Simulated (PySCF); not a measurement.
Gas-phase reaction: C4H10 (isobutane) = C4H6 (butadiene) + 2 H2

Method: PySCF energies (xtb for GFN2) plus ideal-gas RRHO corrections (1 bar). 'Table' is the NASA 1993 thermochemical table (part measured, part estimated). † marks an energy on the PBE0/def2-TZVP geometry and frequencies; other levels use their own. MP2 freezes the core. 6-31G* has spherical d functions here. All species are closed-shell singlets. B3LYP is the form with VWN-RPA correlation. MP2 isn't extrapolated to the basis-set limit; its ΔH°(298 K) is 278.7 kJ in def2-SVP and 259.2 kJ in def2-TZVPP. The harmonic model lacks anharmonicity and excited electronic states, which grow with temperature; levels with a mode under 35 cm⁻¹ are left out. Internal rotation in C4H10 (isobutane), C4H6 (butadiene) is treated as a harmonic vibration of one conformer, which makes the entropy rough.

ΔH° and ΔS° at 298 K: table 245 kJ, 245 J/K; B3LYP/6-31G* 250 kJ, 245 J/K; GFN2-xTB 327 kJ, 247 J/K; MP2/def2-SVP† 279 kJ, 245 J/K.

With the heat capacities included, give log10 K at 500, 1000, 1200, 1400, 1800 K for each.


| T (K) | table | B3LYP/6-31G* | GFN2-xTB | MP2/def2-SVP† |
|---|---|---|---|---|
| 500 | -12.6 | -13.1 | -21.0 | -16.1 |
| 1000 | 0.8 | 0.5 | -3.4 | -1.1 |
| 1200 | 3.1 | 2.8 | -0.4 | 1.5 |
| 1400 | 4.7 | 4.4 | 1.7 | 3.3 |
| 1800 | 6.9 | 6.5 | 4.5 | 5.6 |
Ten kJ in ΔG° is worth 1.04 decades in K at 500 K and 0.29 at 1800 K. Holding ΔH° and ΔS° at their 298 K values would give 5.7 (table), 5.5 (B3LYP/6-31G*), 3.4 (GFN2-xTB) at 1800 K.
